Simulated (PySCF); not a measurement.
Gas-phase reaction: SiF4 + 4 HF = SiH4 + 4 F2

Computed with PySCF and rigid-rotor harmonic-oscillator thermochemistry at 1 bar. Table values come from the NASA 1993 polynomials. † marks an energy on the PBE0/def2-TZVP geometry and frequencies; other levels use their own. MP2 and CCSD(T) freeze the core. 6-31G* has spherical d functions here. All species are closed-shell singlets. B3LYP is the form with VWN-RPA correlation. MP2 isn't extrapolated to the basis-set limit; its ΔH°(298 K) is 2661.6 kJ in def2-SVP and 2841.7 kJ in def2-TZVPP. CCSD(T) isn't extrapolated to the basis-set limit; its ΔH°(298 K) is 2518.8 kJ in def2-SVP and 2696.9 kJ in def2-TZVPP. The harmonic model lacks anharmonicity and excited electronic states, which grow with temperature; levels with a mode under 35 cm⁻¹ are left out.

log10 K (1 bar standard state):

| T (K) | table | B3LYP/6-31G* | CCSD(T)/def2-TZVPP† | HF/def2-TZVP† | MP2/def2-SVP† |
|---|---|---|---|---|---|
| 600 | -236.7 | -204.0 | -233.2 | -247.7 | -230.1 |
| 800 | -177.2 | -152.8 | -174.7 | -185.5 | -172.3 |
| 1200 | -117.6 | -101.5 | -116.1 | -123.3 | -114.5 |
| 1400 | -100.5 | -86.8 | -99.3 | -105.5 | -98.0 |
| 1600 | -87.8 | -75.8 | -86.8 | -92.2 | -85.6 |
Ten kJ in ΔG° is worth 0.87 decades in K at 600 K and 0.33 at 1600 K.
